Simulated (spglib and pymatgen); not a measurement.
```cif
data_Ho3Mg3Pd3
_chemical_formula_sum 'Ho3 Mg3 Pd3'
_space_group_name_H-M_alt 'P-62m'
_space_group_IT_number 189
_space_group_name_Hall 'P -6 -2'
_cell_length_a 7.36202
_cell_length_b 7.36202
_cell_length_c 4.07532
_cell_angle_alpha 90.000
_cell_angle_beta 90.000
_cell_angle_gamma 120.000
loop_
_atom_site_label
_atom_site_type_symbol
_atom_site_symmetry_multiplicity
_atom_site_Wyckoff_symbol
_atom_site_fract_x
_atom_site_fract_y
_atom_site_fract_z
_atom_site_occupancy
Ho1 Ho 3 f 0.00000 0.58850 0.00000 1
Mg1 Mg 3 g 0.75649 0.75649 0.50000 1
Pd1 Pd 2 d 0.33333 0.66667 0.50000 1
Pd2 Pd 1 a 0.00000 0.00000 0.00000 1
```

Decompose the zone-centre vibrations into irreducible representations and say which are IR or Raman active.

Point group -6m2, 9 atoms in the primitive cell, 27 modes. Γ = 2A1' + 2A2' + 7E' + A1'' + 4A2'' + 2E''. Acoustic: E' + A2''. IR active: 6E' + 3A2''. Raman active: 2A1' + 6E' + 2E''. Silent: 2A2' + A1''. (Labels as in phonopy's character tables, standard setting.)

The structure is the DFT-relaxed one (GGA, GGA+U or r2SCAN) of Materials Project entry mp-1205936. Analysis: spglib and pymatgen, 0.01 Å.
